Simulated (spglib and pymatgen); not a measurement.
A powder of TbTiGe is tetragonal.

Simulated powder pattern, Cu Kα, λ = 1.54184 Å (kinematic, ideal powder, no thermal factors, no anomalous dispersion; the 18 strongest lines at most, above 1 %, up to 2θ = 90°):

| 2θ (°) | I/Imax (%) |
|---|---|
| 11.50 | 20 |
| 23.12 | 17 |
| 28.16 | 79 |
| 31.39 | 93 |
| 33.53 | 87 |
| 34.99 | 38 |
| 36.74 | 100 |
| 39.34 | 87 |
| 44.98 | 79 |
| 53.91 | 27 |
| 58.22 | 34 |
| 58.65 | 37 |
| 59.42 | 49 |
| 65.50 | 25 |
| 71.37 | 17 |
| 76.85 | 33 |
| 79.16 | 21 |
| 88.46 | 20 |

Index the lines and give the lattice centring and cell parameters.

Centring I, a = b = 4.031 Å, c = 15.388 Å, α = β = γ = 90.00°. Lines: 11.50° (002), 23.12° (004), 28.16° (103), 31.39° (110), 33.53° (112), 34.99° (006), 36.74° (105), 39.34° (114), 44.98° (200), 53.91° (213), 58.22° (206), 58.65° (109), 59.42° (215), 65.50° (220), 71.37° (1 0 11), 76.85° (219), 79.16° (314), 88.46° (2 1 11). The structure behind the pattern has space group I4/mmm (No. 139); the lines alone need not fix it.

Structure: Materials Project mp-10078, relaxed with DFT. (spglib and pymatgen; tolerance 0.01 Å.)
